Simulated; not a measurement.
Input (B3LYP/6-31G*):

Input for the program:
```yaml
crystal:
  periodic: [false, false, false]
  atoms:
    - {symbol: Na, position_ang: [-0.00000000, -0.00000000, -0.16983699]}
    - {symbol: H, position_ang: [0.00000000, 0.00000000, 1.86820689]}
basis:
  gaussian:
    orbitals: 6-31G*
hamiltonian:
  xc: {name: B3LYP}
total_charge: -1
magnetization: {spin_polarized: true, initial_magnetization: 1}
phonons: {temperatures: {t_min: 298.15, t_max: 298.15, t_step: 100}}
```

Task: Which harmonic wavenumbers does it give?

Result: 912 cm⁻¹ (unscaled; negative means imaginary).
